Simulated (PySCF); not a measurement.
Gas-phase reaction: GeO + 3 HF ⇌ GeH2F2 + HOF

Energies from PySCF, thermal terms from the rigid-rotor harmonic-oscillator model, ideal gas at 1 bar. † marks an energy on the PBE0/def2-TZVP geometry and frequencies; other levels use their own. MP2 and CCSD(T) freeze the core. 6-31G* has spherical d functions here. All species are closed-shell singlets. B3LYP is the form with VWN-RPA correlation. Ge: all electrons, no relativistic terms. GeH2F2: computed as isolated molecules; such fragments, hydroxides, amides, oligomers or adducts are transient or little studied in the gas. MP2 isn't extrapolated to the basis-set limit. CCSD(T) isn't extrapolated to the basis-set limit. Warning, large T1 diagnostic: GeO (CCSD(T)/def2-SVP†).

| level | ΔH°(298 K), kJ |
|---|---|
| B3LYP/6-31G* | 63 |
| B3LYP/def2-TZVP† | 169 |
| BLYP/def2-TZVP† | 185 |
| CCSD(T)/def2-SVP† | (withheld) |
| HF/6-31G* | 66 |
| M06-2X/def2-TZVP† | (withheld) |
| MP2/def2-SVP† | (withheld) |
| PBE/def2-SVP | 96 |
| PBE0/def2-QZVP† | 163 |
| PBE0/def2-SVP† | 101 |
| ωB97M-V/def2-TZVP† | (withheld) |

Task: Complete the blanks.

Result: 
- CCSD(T)/def2-SVP†, ΔH°(298 K), kJ: 160
- M06-2X/def2-TZVP†, ΔH°(298 K), kJ: 131
- MP2/def2-SVP†, ΔH°(298 K), kJ: 188
- ωB97M-V/def2-TZVP†, ΔH°(298 K), kJ: 151
